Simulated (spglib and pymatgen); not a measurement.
```cif
data_Bi4Cl24Na4Rb8
_chemical_formula_sum 'Rb8 Na4 Bi4 Cl24'
_space_group_name_H-M_alt 'Fm-3m'
_space_group_IT_number 225
_space_group_name_Hall '-F 4 2 3'
_cell_length_a 10.95205
_cell_length_b 10.95205
_cell_length_c 10.95205
_cell_angle_alpha 90.000
_cell_angle_beta 90.000
_cell_angle_gamma 90.000
loop_
_atom_site_label
_atom_site_type_symbol
_atom_site_symmetry_multiplicity
_atom_site_Wyckoff_symbol
_atom_site_fract_x
_atom_site_fract_y
_atom_site_fract_z
_atom_site_occupancy
Rb1 Rb 8 c 0.25000 0.25000 0.25000 1
Na1 Na 4 b 0.50000 0.50000 0.50000 1
Bi1 Bi 4 a 0.00000 0.00000 0.00000 1
Cl1 Cl 24 e 0.00000 0.00000 0.24776 1
```

### Question
Decompose the zone-centre vibrations into irreducible representations and say which are IR or Raman active.

### Answer
Point group m-3m, 10 atoms in the primitive cell, 30 modes. Γ = A1g + Eg + T1g + 2T2g + 5T1u + T2u. Acoustic: T1u. IR active: 4T1u. Raman active: A1g + Eg + 2T2g. Silent: T1g + T2u. (Labels as in phonopy's character tables, standard setting.)

Structure: Materials Project mp-989520, relaxed with DFT. By spglib and pymatgen, symprec 0.01 Å.
